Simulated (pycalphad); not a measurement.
An equivalent pycalphad script:

```python
from pycalphad import Database, equilibrium, calculate, variables as v
import numpy as np
db = Database('COST507.tdb')
comps = ['AL', 'SN', 'ZN', 'VA']
phases = ['BCT_A5', 'FCC_A1', 'HCP_ZN', 'LIQUID']
eq = equilibrium(db, comps, phases, {v.X('SN'): 0.1362, v.X('ZN'): 0.0288, v.T: np.arange(1100, 349, -20), v.P: 101325, v.N: 1}, output=['HM', 'SM'])
```

CALPHAD calculation (pycalphad, COST 507 light-alloy database (1999)), 1 atm. The database dates from 1999; later assessments differ in places, in temperatures and in the compounds included. Phase fractions are per mole of atoms.

Results at three of the temperatures:

```
T = 840.00 K, P = 101325 Pa, N = 1 mol of atoms
G = -37150 J/mol, H = 20336 J/mol, S = 68.44 J/(mol K)  (SER reference)
chemical potentials (J/mol): Al -32507, Sn -60262, Zn -62466
phase             fraction      x(Al)      x(Sn)      x(Zn)
FCC_A1              0.6284     0.9849     0.0017     0.0134
LIQUID              0.3716     0.5815     0.3637     0.0548
```

```
T = 600.00 K, P = 101325 Pa, N = 1 mol of atoms
G = -22698 J/mol, H = 9660 J/mol, S = 53.93 J/(mol K)  (SER reference)
chemical potentials (J/mol): Al -20094, Sn -35978, Zn -35405
phase             fraction      x(Al)      x(Sn)      x(Zn)
FCC_A1              0.8447     0.9781   0.000199     0.0217
LIQUID              0.1553     0.0566     0.8759     0.0675
```

```
T = 440.00 K, P = 101325 Pa, N = 1 mol of atoms
G = -14850 J/mol, H = 4053 J/mol, S = 42.96 J/(mol K)  (SER reference)
chemical potentials (J/mol): Al -13294, Sn -23365, Zn -19704
phase             fraction      x(Al)      x(Sn)      x(Zn)
FCC_A1              0.8626     0.9673   8.22e-06     0.0327
BCT_A5              0.1374     0.0043     0.9914     0.0043
```

Changes of the phase set, refined by bisection:

| T (°C) | phases above | phases below |
|---|---|---|
| 598.0 | liquid | fcc + liquid |
| 213.8 | fcc + liquid | bct (Sn) + fcc + liquid |
| 208.5 | bct (Sn) + fcc + liquid | bct (Sn) + fcc |
| 146.4 | bct (Sn) + fcc | bct (Sn) + fcc + hcp (Zn) |

FCC_A1 is fcc; BCT_A5 is bct (Sn).
